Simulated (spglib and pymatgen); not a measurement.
# ScGa$_{5}$Fe in P4/mmm

```cif
data_FeGa5Sc
_chemical_formula_sum 'Sc1 Ga5 Fe1'
_space_group_name_H-M_alt 'P4/mmm'
_space_group_IT_number 123
_space_group_name_Hall '-P 4 2'
_cell_length_a 4.10924
_cell_length_b 4.10924
_cell_length_c 6.59156
_cell_angle_alpha 90.000
_cell_angle_beta 90.000
_cell_angle_gamma 90.000
loop_
_atom_site_label
_atom_site_type_symbol
_atom_site_symmetry_multiplicity
_atom_site_Wyckoff_symbol
_atom_site_fract_x
_atom_site_fract_y
_atom_site_fract_z
_atom_site_occupancy
Sc1 Sc 1 a 0.00000 0.00000 0.00000 1
Ga1 Ga 4 i 0.00000 0.50000 0.30604 1
Ga2 Ga 1 c 0.50000 0.50000 0.00000 1
Fe1 Fe 1 b 0.00000 0.00000 0.50000 1
```

Problem. Do the factor-group analysis of the Γ-point phonons.

Solution. Point group 4/mmm, 7 atoms in the primitive cell, 21 modes. Γ = A1g + B1g + 2Eg + 4A2u + B2u + 5Eu. Acoustic: A2u + Eu. IR active: 3A2u + 4Eu. Raman active: A1g + B1g + 2Eg. Silent: B2u. (Labels as in phonopy's character tables, standard setting.)

Problem. Can this crystal be polar, piezoelectric or chiral, and how many independent tensor components has it?

Solution. 
```
Property                                                                               Result
------------------------  -------------------------------------------------------------------
Point group                                                                             4/mmm
Centre of inversion                                                                       yes
Chiral (Sohncke) group                                                                     no
Spontaneous polarisation                                                            forbidden
Dielectric tensor                                       2 independent; non-zero ε11, ε22, ε33
Piezoelectric tensor                                                                 all zero
Elastic tensor            6 independent; non-zero C11, C12, C13, C22, C23, C33, C44, C55, C66
```

(Cartesian frame: a along x, b in the xy plane; Voigt indices.)

Coordinates from mp-1025241 of the Materials Project (computed, not measured). (spglib and pymatgen; tolerance 0.01 Å.)
